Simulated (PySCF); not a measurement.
Gas-phase reaction: BCl₃ + 3 H₂ + 2 B = 3 BH₂Cl

Energies from PySCF (xtb for GFN2), thermal terms from the rigid-rotor harmonic-oscillator model, ideal gas at 1 bar. † marks an energy on the PBE0/def2-TZVP geometry and frequencies; other levels use their own. MP2 freezes the core. Open shells (unrestricted): B (multiplicity 2, electronic degeneracy 6); the rest are closed-shell singlets. GFN2 has no spin-polarisation term. Spin-orbit splitting is ignored; it lowers the true energy and changes the entropy of B. B3LYP is the form with VWN-RPA correlation. BH₂Cl: computed as isolated molecules; such fragments, hydroxides, amides, oligomers or adducts are transient or little studied in the gas. MP2 isn't extrapolated to the basis-set limit; its ΔH°(298 K) is -1005.0 kJ in def2-SVP and -994.1 kJ in def2-TZVPP. The harmonic model lacks anharmonicity and excited electronic states, which grow with temperature; levels with a mode under 35 cm⁻¹ are left out.

ΔH° and ΔS° at 298 K: B3LYP/def2-TZVP† -1003 kJ, -285 J/K; GFN2-xTB -1677 kJ, -293 J/K; HF/def2-TZVP† -888 kJ, -285 J/K; MP2/def2-TZVPP† -994 kJ, -285 J/K.

Task: With the heat capacities included, give log10 K (1 bar) at 500, 1200, 1400, 1600, 2000 K from B3LYP/def2-TZVP†, GFN2-xTB, HF/def2-TZVP†, MP2/def2-TZVPP†.

Result: 
```tsv
T (K)	B3LYP/def2-TZVP†	GFN2-xTB	HF/def2-TZVP†	MP2/def2-TZVPP†
500	89.5	159.6	77.5	88.6
1200	27.2	56.2	22.2	26.9
1400	20.8	45.6	16.5	20.5
1600	16.0	37.7	12.3	15.8
2000	9.3	26.5	6.3	9.1
```
